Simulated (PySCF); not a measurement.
Gas-phase reaction: 2 GeHCl + Cl2 → GeH2Cl2 + GeCl2

Computed with PySCF and rigid-rotor harmonic-oscillator thermochemistry at 1 bar. † marks an energy on the PBE0/def2-TZVP geometry and frequencies; other levels use their own. MP2 and CCSD(T) freeze the core. 6-31G* has spherical d functions here. All species are closed-shell singlets. B3LYP is the form with VWN-RPA correlation. Ge: all electrons, no relativistic terms. GeHCl: computed as isolated molecules; such fragments, hydroxides, amides, oligomers or adducts are transient or little studied in the gas. MP2 isn't extrapolated to the basis-set limit; its ΔH°(298 K) is -531.0 kJ in def2-SVP and -526.8 kJ in def2-TZVPP. CCSD(T) isn't extrapolated to the basis-set limit; its ΔH°(298 K) is -493.3 kJ in def2-SVP and -493.7 kJ in def2-TZVPP. The harmonic model lacks anharmonicity and excited electronic states, which grow with temperature; levels with a mode under 35 cm⁻¹ are left out.

ΔH° and ΔS° at 298 K: B3LYP/6-31G* -460 kJ, -155 J/K; CCSD(T)/def2-SVP† -493 kJ, -155 J/K; MP2/def2-SVP† -531 kJ, -155 J/K; MP2/def2-TZVPP† -527 kJ, -155 J/K; PBE/def2-TZVP† -461 kJ, -155 J/K; PBE0/def2-TZVP -485 kJ, -155 J/K.

Problem. With the heat capacities included, give log10 K (1 bar) at 800, 1000, 1400, 1800, 2500 K from B3LYP/6-31G*, CCSD(T)/def2-SVP†, MP2/def2-SVP†, MP2/def2-TZVPP†, PBE/def2-TZVP†, PBE0/def2-TZVP.

Solution. 
```tsv
T (K)	B3LYP/6-31G*	CCSD(T)/def2-SVP†	MP2/def2-SVP†	MP2/def2-TZVPP†	PBE/def2-TZVP†	PBE0/def2-TZVP
800	22.0	24.2	26.7	26.4	22.1	23.6
1000	16.1	17.8	19.8	19.6	16.1	17.4
1400	9.3	10.5	12.0	11.8	9.3	10.2
1800	5.6	6.5	7.6	7.5	5.6	6.3
2500	2.0	2.7	3.5	3.4	2.0	2.5
```
